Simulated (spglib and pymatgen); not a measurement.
HoFe2SiC structure problem

An unreduced description of a crystal follows.

```
CELL_PARAMETERS angstrom
     -1.87091     5.20731     6.74287
      0.00000     0.00000     6.74287
      1.87091     5.20731     6.74287
ATOMIC_POSITIONS crystal
  C  0.87398 0.45012 0.69185
  C  0.87398 0.95012 0.69185
  Fe 0.03980 0.18081 0.85767
  Fe 0.70816 0.34409 0.52603
  Fe 0.70816 0.71943 0.52603
  Fe 0.03980 0.55615 0.85767
  Ho 0.42234 0.10340 0.24021
  Ho 0.32562 0.79684 0.14349
  Si 0.60563 0.23682 0.42350
  Si 0.14233 0.66342 0.96020
```

Q: Reduce this cell to its standard setting and name the space group.

A: Orthorhombic, point group mmm, Pearson symbol oS20; the primitive cell holds 10 atoms. Sites, in one of the equivalent choices of origin:

Space group Cmcm (No. 63); a = 3.7418 Å, b = 10.4146 Å, c = 6.7429 Å, α = β = γ = 90.00°

```
atom  site  symmetry       x       y       z
----  ----  --------  ------  ------  ------
Ho      4c       m2m  0.0000  0.5484  0.2500
Fe      8f       m..  0.0000  0.1658  0.5623
Si      4c       m2m  0.0000  0.2683  0.2500
C       4a     2/m..  0.0000  0.0000  0.0000
```

The structure is the DFT-relaxed one (GGA, GGA+U or r2SCAN) of Materials Project entry mp-1207148. (spglib and pymatgen; tolerance 0.01 Å.)
